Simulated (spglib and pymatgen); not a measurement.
Tb₂ZrS₅: one structure

The cell below is in an arbitrary setting: basis, origin, orientation and order of atoms are not standard.

```xyz
32
Lattice="-1.6698 -4.9749 5.7338 6.9056 -2.2683 0.0430 0.9515 3.1535 13.5499" Properties=species:S:1:pos:R:3 pbc="T T T"
S      5.0954    -1.9094     7.2589
S      3.1838    -3.6131    13.5134
S      0.3784    -0.8753     1.5141
S      5.8880    -2.1011    12.5918
S     -0.2535    -2.5322     8.1818
S      4.0575    -5.2275     6.3250
S      4.1413    -0.7602    10.2254
S      3.5927    -2.4445    16.8936
S      2.2840     1.1290    12.0975
S      4.7698    -3.1053     3.8792
S      4.1747    -4.1360    10.3272
S      1.8295    -5.2627     8.6666
S      1.1628    -2.1617    11.1631
S      0.7041     0.3206     4.8938
S      5.7731    -4.7734    15.5079
S     -0.3707    -3.6237     4.1796
S      1.9745    -2.4970     5.8402
S      1.7762     0.1658     8.0929
S      4.6491     0.2029    14.2300
S      1.5717    -0.9931    14.5433
Tb     1.2797    -5.2689     5.8423
Tb     2.5243    -2.4908     8.6645
Tb     5.5160    -4.9533    12.6675
Tb     3.3671     0.0200     5.7708
Tb     6.3587    -2.4425     9.7738
Tb     2.1068    -2.8047     3.0022
Tb     6.9722     0.5430    12.5921
Tb     6.1451    -1.9212    15.4322
Zr     6.3236    -3.8936     5.8950
Zr     3.3129    -1.2871    12.5481
Zr     1.4426    -3.3191    15.5087
Zr     4.3860    -6.1344     8.6549
```

### Question
Find the space group, the conventional cell and the occupied Wyckoff positions.

### Answer
Orthorhombic, point group mmm, Pearson symbol oP32; the primitive cell holds 32 atoms. Sites, in one of the equivalent choices of origin:

Space group Pnma (No. 62); a = 11.577 Å, b = 7.773 Å, c = 7.269 Å, α = β = γ = 90.00°

| atom | site | symmetry | x | y | z |
|---|---|---|---|---|---|
| Tb | 8d | 1 | 0.1787 | 0.0023 | 0.9771 |
| Zr | 4c | .m. | 0.0064 | 0.7500 | 0.4226 |
| S | 8d | 1 | 0.0937 | 0.0367 | 0.3388 |
| S | 4c | .m. | 0.3177 | 0.2500 | 0.1672 |
| S | 4c | .m. | 0.0029 | 0.7500 | 0.0510 |
| S | 4c | .m. | 0.2082 | 0.2500 | 0.6895 |

Coordinates from mp-1197252 of the Materials Project (computed, not measured). (spglib and pymatgen; tolerance 0.01 Å.)
